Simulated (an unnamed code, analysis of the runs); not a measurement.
# chain of 2 thiophene rings with direct metal-carbon ends, between Ag (111) faces with adatoms

Aim: how well does this molecule conduct, and through which levels?

Method: DFT PBE, plane waves, PAW; relaxation of a junction, electrodes held but for their tips, in the first sound run; inputs show where later runs differ, in the unnamed code.

Most raw output is cut from this account.

**1. Set-up**

The cell holds 61 atoms: 47 Ag, 8 C, 2 S and 4 H. Cell: a = 8.803 Å, b = 8.803 Å, c = 24.544 Å, α = 90.0°, β = 90.0°, γ = 60.0°. Electrodes: Ag (111) 3x3 face with an adatom; the apex atoms were set 10.503 Å apart; the free molecule is c1csc(-c2cccs2)c1. Regions: lower lead, 28 atoms (28 Ag); bridge, 14 atoms (8 C, 2 S and 4 H); upper lead, 19 atoms (19 Ag). The structure is stacked along c, and the current runs across the ab planes.

**2. Relaxing the junction**

The bridge and the electrodes' tips relax, while 45 atoms stay at the lead's spacing, so that the ends still repeat as a lead.

input.yaml

```yaml
crystal:
  lattice:
    - [8.8034794258, 0.0, 0.0]
    - [4.4017397129, 7.6240368244, 0.0]
    - [0.0, 0.0, 24.5436669741]
  atoms:
    - { symbol: Ag, position: [0.833333333, 0.833333333, 0.0] }
    - { symbol: Ag, position: [0.833333333, 0.166666667, 0.0] }
    - { symbol: Ag, position: [0.833333333, 0.5, 0.0] }
    - { symbol: Ag, position: [0.166666667, 0.833333333, 0.0] }
    - { symbol: Ag, position: [0.166666667, 0.166666667, 0.0] }
    - { symbol: Ag, position: [0.166666667, 0.5, 0.0] }
    - { symbol: Ag, position: [0.5, 0.833333333, 0.0] }
    - { symbol: Ag, position: [0.5, 0.166666667, 0.0] }
[... 49 atom lines left out ...]
    - { symbol: Ag, position: [0.722222222, 0.055555556, 0.902377928] }
    - { symbol: Ag, position: [0.055555556, 0.388888889, 0.902377928] }
    - { symbol: Ag, position: [0.055555556, 0.722222222, 0.902377928] }
    - { symbol: Ag, position: [0.055555556, 0.055555556, 0.902377928] }
kpoints:
  mp_grid: { grid: [2, 2, 1] }
scf:
  occupations: { method: fermi_dirac, width: 0.1 }
hamiltonian:
  xc: pbe
relax:
  constraints:
    - { sites: [0, 1, 2, 3, 4, 5, 6, 7, 8, 9, 10, 11, 12, 13, 14, 15, 16, 17, 18, 19, 20, 21, 22, 23, 24, 25, 26, 43, 44, 45, 46, 47, 48, 49, 50, 51, 52, 53, 54, 55, 56, 57, 58, 59, 60] }
  f_tol: 0.05
  max_steps: 35
```

On the command line:

```console
$ dft run input.yaml --threads 4 --pin off --max-ram 16384MiB --backend cpu --events-out ev --progress --plain --runs-dir out
```

Run time: 7.3 min. Hardware: 4 threads of Arm Neoverse V1, shared host; peak memory 11 GiB; 29 min of CPU time.

This run has no spin polarisation although its electron count is odd.

Step by step:

| step | energy less that of the first step (eV) | largest force component (eV/Å) |
| --- | --- | --- |
| 1 | 0.0000 | 1.5522 |
| 2 | -0.0975 | 0.8359 |
| 3 | -0.1298 | 0.1479 |
| 4 | -0.1313 | 0.0558 |
| 5 | -0.1316 | 0.0206 |

The run keeps the 2 symmetry operations that it works with, so distortions that break them were not tested.

The atoms that moved most (Å):

| atom | dx | dy | dz | length |
| --- | --- | --- | --- | --- |
| C29 | 0.021 | 0.002 | -0.048 | 0.052 |
| C37 | -0.021 | -0.002 | 0.048 | 0.052 |
| S33 | 0.012 | 0.005 | -0.022 | 0.025 |
| S38 | -0.012 | -0.005 | 0.022 | 0.025 |
| H42 | -0.004 | 0.003 | -0.024 | 0.024 |
| H39 | 0.004 | -0.003 | 0.024 | 0.024 |
| C30 | 0.020 | -0.001 | 0.008 | 0.021 |
| C36 | -0.020 | 0.001 | -0.008 | 0.021 |

This step gave:

| Property | Result |
| --- | --- |
| energy at zero smearing | -360618.9204 eV |

The largest force component on a free atom ends at 0.021 eV/Å, under the limit of 0.05. The apex atoms end 10.51 Å apart, and their nearest bridge atoms lie at 2.09 Å (Ag–C) and 2.09 Å (Ag–C).

**3. Transmission between the leads**

This step: DFT PBE, plane waves, PAW; transmission of a junction between electrodes (unnamed code).

The cell is now read as a scatterer between two semi-infinite leads, named by two sites one period apart. The scattering states in its self-consistent potential are matched to the leads' states at each energy. A mesh across the current samples the surface zone of the faces.

input.yaml, as its differences from that of step 2:

```diff
@@ -33,18 +33,18 @@
     - { symbol: Ag, position: [0.722222222, 0.722222222, 0.195244143] }
-    - { symbol: Ag, position: [0.5, 0.5, 0.28603267] }
-    - { symbol: C, position: [0.451381597, 0.499998118, 0.371156753] }
-    - { symbol: C, position: [0.3113454, 0.499996843, 0.395905147] }
-    - { symbol: C, position: [0.323671846, 0.499996703, 0.453858971] }
-    - { symbol: C, position: [0.472705791, 0.499997447, 0.472101732] }
-    - { symbol: S, position: [0.595842171, 0.499998238, 0.41752199] }
-    - { symbol: C, position: [0.527296156, 0.499997761, 0.527898247] }
[... 22 atom lines left out ...]
+    - { symbol: H, position: [0.7736030277, 0.5006435452, 0.5194854794] }
+    - { symbol: H, position: [0.7943508196, 0.5003574372, 0.625344358] }
+    - { symbol: Ag, position: [0.5008759239, 0.498926315, 0.7141462798] }
     - { symbol: Ag, position: [0.277777778, 0.277777778, 0.804755857] }
@@ -68,3 +68,3 @@
 kpoints:
-  mp_grid: { grid: [2, 2, 1] }
+  mp_grid: { grid: [4, 4, 1] }
 scf:
@@ -73,6 +73,12 @@
   xc: pbe
-relax:
-  constraints:
-    - { sites: [0, 1, 2, 3, 4, 5, 6, 7, 8, 9, 10, 11, 12, 13, 14, 15, 16, 17, 18, 19, 20, 21, 22, 23, 24, 25, 26, 43, 44, 45, 46, 47, 48, 49, 50, 51, 52, 53, 54, 55, 56, 57, 58, 59, 60] }
-  f_tol: 0.05
-  max_steps: 35
+output:
+  transmission:
+    leads: [[52, 8]]
+    e_range: [-1.26, 1.26]
+    de: 0.035
+    kmesh: [4, 4]
+  dos: { projected: true, e_range: [-5, 4] }
+  write_potential: true
+  write_density: true
+  volumetric_format: npy
+  elf: true
```

Elapsed: 2.2 h, on 4 threads; peak memory 13 GiB; 8.6 h of CPU time.

This step gave:

```
energy at zero smearing                                      : -360620.7374 eV
transmission at the energy nearest the Fermi level, one spin : 0.1295
step of the lead's Hamiltonian                               : 72.8 meV
conductance of the junction                                  : 0.1433 G₀
conductance of the bulk lead, a 3×3 cell, mean over the mesh : 7.676 G₀
channels of the bulk lead, one spin, mean over the mesh      : 7.688
```

Table of transmission, one spin by energy, zero at the Fermi level:

| energy (eV) | transmission, one spin |
| --- | --- |
| -1.26 | 0.553 |
| -1.19 | 0.410 |
| -1.08 | 0.235 |
| -1.01 | 0.162 |
| -0.91 | 0.0973 |
| -0.84 | 0.0726 |
| -0.73 | 0.0503 |
| -0.67 | 0.0415 |
| -0.56 | 0.0338 |
| -0.49 | 0.0320 |
| -0.39 | 0.0356 |
| -0.32 | 0.0479 |
| -0.21 | 0.176 |
| -0.14 | 0.933 |
| -0.04 | 0.152 |
| 0.00 | 0.130 |
| 0.04 | 0.0789 |
| 0.14 | 0.0274 |
| 0.21 | 0.0211 |
| 0.32 | 0.0216 |
| 0.39 | 0.116 |
| 0.49 | 0.00825 |
| 0.56 | 0.00718 |
| 0.67 | 0.00656 |
| 0.73 | 0.00640 |
| 0.84 | 0.00630 |
| 0.91 | 0.00644 |
| 1.01 | 0.00717 |
| 1.08 | 0.00924 |
| 1.19 | 0.00480 |
| 1.26 | 0.00479 |

Open channels of the lead, one spin against energy, zero at the Fermi level:

| energy (eV) | open channels of the lead, one spin |
| --- | --- |
| -1.26 | 5.69 |
| -1.19 | 5.69 |
| -1.12 | 5.69 |
| -1.05 | 5.69 |
| -0.98 | 5.69 |
| -0.91 | 5.69 |
| -0.84 | 5.69 |
| -0.77 | 5.69 |
| -0.70 | 5.69 |
| -0.63 | 5.69 |
| -0.59 | 5.69 |
| -0.53 | 5.69 |
| -0.46 | 6.81 |
| -0.39 | 6.81 |
| -0.32 | 7.56 |
| -0.24 | 7.56 |
| -0.17 | 7.69 |
| -0.10 | 7.69 |
| -0.04 | 7.69 |
| 0.00 | 7.69 |
| 0.04 | 7.69 |
| 0.10 | 7.69 |
| 0.17 | 7.69 |
| 0.24 | 7.69 |
| 0.32 | 7.31 |
| 0.39 | 7.31 |
| 0.46 | 7.31 |
| 0.53 | 7.31 |
| 0.59 | 7.31 |
| 0.63 | 7.31 |
| 0.70 | 7.31 |
| 0.77 | 7.31 |
| 0.84 | 7.31 |
| 0.91 | 7.31 |
| 0.98 | 7.31 |
| 1.05 | 7.31 |
| 1.12 | 7.31 |
| 1.19 | 7.31 |
| 1.26 | 8.06 |

Planar mean of the electrostatic potential energy, less the Fermi level against z:

| z (Å) | planar mean of the electrostatic potential energy, less the Fermi level (eV) |
| --- | --- |
| 0.0 | -12.0 |
| 0.5 | -7.28 |
| 1.0 | 0.302 |
| 1.5 | -0.739 |
| 2.0 | -8.96 |
| 2.5 | -11.8 |
| 3.0 | -5.66 |
| 3.5 | 0.816 |
| 4.0 | -2.27 |
| 4.5 | -10.2 |
| 5.0 | -11.0 |
| 5.5 | -3.58 |
| 6.0 | 2.29 |
| 6.5 | 2.83 |
| 7.0 | 2.73 |
| 7.5 | 3.37 |
| 8.0 | 4.38 |
| 8.5 | 4.31 |
| 9.0 | 3.02 |
| 9.5 | 2.44 |
| 10.0 | 2.35 |
| 10.5 | 2.95 |
| 11.0 | 2.74 |
| 11.5 | 2.52 |
| 12.0 | 3.49 |
| 12.5 | 3.60 |
| 13.0 | 2.55 |
| 13.5 | 2.71 |
| 14.0 | 2.94 |
| 14.5 | 2.41 |
| 15.0 | 2.41 |
| 15.5 | 2.93 |
| 16.0 | 4.23 |
| 16.5 | 4.44 |
| 17.0 | 3.46 |
| 17.5 | 2.75 |
| 18.0 | 2.81 |
| 18.5 | 2.42 |
| 19.0 | -2.80 |
| 19.5 | -10.7 |
| 20.0 | -10.6 |
| 20.5 | -2.99 |
| 21.0 | 1.02 |
| 21.5 | -4.89 |
| 22.0 | -11.6 |
| 22.5 | -9.62 |
| 23.0 | -1.41 |
| 23.5 | 0.611 |
| 24.0 | -6.57 |

Projected DOS an atom over height of the atomic layer and energy from the Fermi level.  broadened by a Gaussian of 0.15 eV, since few k-points sample the long cell.

Ten even steps from '_' (0.00 states/eV) to '@' (7.16 states/eV), each cell a mean:
```
__________________________________
__________________________________
__________________________________
__________________________________
__________________________________
__________________________________
__________________________________
__________________________________
__________________________________
______..____..________..____..____
______..__..::..____..::..__..____
__________________________________
__________________________________
______..____________________..____
------==____________________==----
====++@@____..________..____@@++==
====++%%____::________::____%%++==
==--++==____..________..____==++--
==--++--____________________--++--
====++::____________________::++==
======::__..____________..__::====
==----..____________________..----
```
Columns: height of the atomic layer (Å) from 0 to 22.1 (not evenly spaced); rows upwards: energy from the Fermi level (eV) from -4.97 to 1.47.

Valence density in the ca plane at fractional y = 0.499, with atoms of Ag and C and S and H within 0.2 Å of it. It is the smooth field of the valence electrons, not physical close to the nuclei.

Ten steps, logarithmic in the rise over the least value, from '0' (0 e/Å³) to '9' (17 e/Å³), each cell a mean:
```
11244311234421000000000000000000000000000000
11222211122211000000000000000000000000000000
21111111111110000000000000000000000000000000
21111100011100000000000000000001110000122100
21111110111110000000000000000002432112344100
11122111112210000000000001100012554333454100
11233211233321000000000122210002455445553100
11344321235421000000001234321001355555553100
11244311234421112210001343432112355444554211
11222211122221245531112332343223455323455422
21111111111111378863223444444434554323455434
21111100011112589974344444345555554333455434
21111110111112479974455543235554444444443324
11122111112211357643345542235543234433432112
11233211233321123321235543345532113333321001
11344321235421111100124555555431012344321000
11244321234421000000024555555431001233210000
11222211122211000000024544344542000111100000
21111111111110000000024532223442000000000000
21111100111100000000013321011221000000000000
21111110111110000000001100000000000000000000
11122111112210000000000000000000000000000000
11233211233321000000000000000000000000000000
11344321235421000000000000000000000000000000
```
Columns run along c (16.0 Å, from fractional 0.05 to 0.70 of the cell), rows up along a (8.8 Å). Atoms in or near the plane, at fractional coordinates: Ag at (0.29, 0.50), C at (0.37, 0.45), C at (0.40, 0.31), C at (0.45, 0.32), C at (0.47, 0.47), S at (0.42, 0.60), C at (0.53, 0.53), C at (0.55, 0.68), C at (0.60, 0.69), C at (0.63, 0.55), S at (0.58, 0.40), H at (0.37, 0.21), H at (0.48, 0.23), H at (0.52, 0.77) and more.

ELF in the ca plane at fractional y = 0.499, with atoms of Ag and C and S and H within 0.2 Å of it. It is the smooth field of the valence electrons, not physical close to the nuclei.

Values in units of 1e-1, 13 rows by 16 columns, each cell a mean:
```
1.3 0.3 0.0 0.0 0.0 0.0 1.0 1.0 0.2 4.2 1.5 0.1 1.1 2.2 2.4 1.7
1.2 0.2 0.0 0.3 0.9 0.1 6.8 6.1 1.1 9.2 6.0 0.1 0.9 1.8 1.7 1.5
1.2 0.3 0.0 2.4 6.0 1.2 8.1 8.7 3.5 9.7 6.5 0.1 0.9 1.8 1.7 1.5
1.4 0.8 0.3 4.6 9.1 3.9 5.4 6.8 6.8 6.3 2.8 0.6 1.1 2.2 2.3 1.7
1.7 2.2 1.1 4.4 6.2 4.8 2.2 5.6 6.1 6.6 3.6 2.1 1.9 2.4 2.7 1.7
2.8 5.1 3.1 6.2 3.7 7.1 5.4 5.9 2.8 5.0 6.0 4.5 3.6 2.0 1.8 1.5
3.6 7.0 5.4 5.5 5.4 5.1 6.9 5.6 6.1 7.0 5.7 6.2 4.7 2.2 1.7 1.4
2.5 4.0 5.0 6.2 3.8 6.9 4.8 5.4 2.9 5.6 2.4 3.7 2.8 2.0 1.9 1.6
1.6 1.7 1.8 5.7 6.1 4.1 3.8 3.2 8.1 6.2 0.6 1.7 1.5 2.5 2.8 1.8
1.2 0.4 2.4 8.6 6.1 7.4 8.5 1.8 8.4 5.7 0.2 0.5 1.1 2.0 2.0 1.6
1.1 0.1 4.9 9.9 4.0 6.6 9.6 0.8 3.8 2.4 0.0 0.1 0.9 1.8 1.7 1.5
1.2 0.2 3.0 9.1 1.9 3.1 6.6 0.3 0.3 0.1 0.0 0.2 1.0 1.8 1.8 1.5
1.3 0.3 0.2 2.2 0.2 0.2 0.3 0.0 0.0 0.0 0.0 0.2 1.1 2.4 2.6 1.7
```
Columns run along c (16.0 Å, from fractional 0.24 to 0.89 of the cell), rows up along a (8.8 Å). Atoms in or near the plane, at fractional coordinates: Ag at (0.29, 0.50), C at (0.37, 0.45), C at (0.40, 0.31), C at (0.45, 0.32), C at (0.47, 0.47), S at (0.42, 0.60), C at (0.53, 0.53), C at (0.55, 0.68), C at (0.60, 0.69), C at (0.63, 0.55), S at (0.58, 0.40), H at (0.37, 0.21), H at (0.48, 0.23), H at (0.52, 0.77) and more.

Electrostatic potential energy in the ca plane at fractional y = 0.499, with atoms of Ag and C and S and H within 0.2 Å of it. With pseudopotentials it is smooth inside the atoms' cores, unlike the true potential.

Values in eV, 13 rows by 16 columns, each cell a mean:
```
  5  -2   9  11  11  11  11  11  11  11  11  11  11  11  11   5
  9   8  10  11  11  11  11  11  10   9  11   8   9  11  11   9
  9   8  10  11  11  11  11  11   7 -11   8 -12   2  11  11   9
  5  -2   9  11  11  10   4   8   8 -22 -19 -32   7  11  11   6
  3  -6   7   6   9   6 -24 -10   8 -20 -21 -29   4   8   7   4
  8   6   1 -21   1   2 -27 -16  -3 -32   1 -21 -20 -11 -15   6
 10   9  -4 -33  -7 -32  -8 -19 -31 -32 -13 -18  -8 -21 -26   6
  7   2   4 -12   2 -28  -4 -13 -12   3 -25 -18   8  -4  -7   6
  3  -7   8   9  10  -8 -33 -38  -4   8 -15  -7  10  10   9   3
  7   2   9  11  11  -7 -17 -14 -11  10   9  10  11  11  11   7
 10   9  10  11  11  -9   7   8  -3  10  11  11  11  11  11  10
  8   6  10  11  11  10  11  11  10  11  11  11  11  11  11   9
  3  -6   8  11  11  11  11  11  11  11  11  11  11  11  11   4
```
Columns run along c (16.0 Å, from fractional 0.15 to 0.80 of the cell; values clipped at the 3rd and 97th percentile), rows up along a (8.8 Å). Atoms in or near the plane, at fractional coordinates: Ag at (0.29, 0.50), C at (0.37, 0.45), C at (0.40, 0.31), C at (0.45, 0.32), C at (0.47, 0.47), S at (0.42, 0.60), C at (0.53, 0.53), C at (0.55, 0.68), C at (0.60, 0.69), C at (0.63, 0.55), S at (0.58, 0.40), H at (0.37, 0.21), H at (0.48, 0.23), H at (0.52, 0.77) and more.

By hand: the program gives 1.6541 × 10^13 S/m² over the cell's cross-section of 67.12 Å² = 6.712 × 10^-19 m², so one cell conducts 1.110 × 10^-5 S. Divided by G0 = 2e²/h = 7.748 × 10^-5 S this is 0.143 G0, a resistance of 90.1 kΩ.

The conductance is 0.143 G₀. The value hangs on where a semilocal functional puts the molecule's levels, which is known only roughly. The lead's Hamiltonian steps by 72.8 meV, which the program calls too much for a lead. The largest term of the program's error estimate is 238 %, from the steps of its leads' Hamiltonians or their offsets.

**4. Landauer integrals**

This step: Landauer integrals over the computed T(E), interpolated linearly between its energies (analysis of the runs above).

Conductance and thermopower are moments of T(E) over the thermal window; sliding the window along E stands for a gate that leaves T(E) rigid.

This step gave:

| Item | Value |
| --- | --- |
| conductance at 300 K, interpolated from T(E) | 0.1444 G₀ |
| thermopower at 300 K | 99.23 μV/K |
| Lorenz number over L0 | 1.166 |

T(E) held rigid; rough near sharp steps of T(E). Conductance at 300 K against shift of the leads' level:

| shift of the leads' level (eV) | conductance at 300 K (G₀) |
| --- | --- |
| -0.900 | 0.0962 |
| -0.850 | 0.0778 |
| -0.800 | 0.0641 |
| -0.750 | 0.0540 |
| -0.700 | 0.0464 |
| -0.650 | 0.0407 |
| -0.600 | 0.0367 |
| -0.550 | 0.0340 |
| -0.500 | 0.0329 |
| -0.450 | 0.0335 |
| -0.400 | 0.0366 |
| -0.350 | 0.0457 |
| -0.300 | 0.0708 |
| -0.250 | 0.142 |
| -0.200 | 0.321 |
| -0.150 | 0.555 |
| -0.100 | 0.512 |
| -0.050 | 0.283 |
| 0.000 | 0.144 |
| 0.050 | 0.0771 |
| 0.100 | 0.0428 |
| 0.150 | 0.0289 |
| 0.200 | 0.0231 |
| 0.250 | 0.0217 |
| 0.300 | 0.0290 |
| 0.350 | 0.0503 |
| 0.400 | 0.0544 |
| 0.450 | 0.0275 |
| 0.500 | 0.0120 |
| 0.550 | 0.00804 |
| 0.600 | 0.00708 |
| 0.650 | 0.00671 |
| 0.700 | 0.00651 |
| 0.750 | 0.00642 |
| 0.800 | 0.00642 |
| 0.850 | 0.00640 |
| 0.900 | 0.00648 |

(Part 1 of 2 ends here.)

[Logs are printed without paths, hosts, clocks, repeated set-up lines and the standing remarks that a program may print on its own settings, such as how far it seeks lower states.]

[Hosts, paths, dates, database ids (printed as entryN), source tags and the programs' standing remarks are cut or masked in the printed files.]
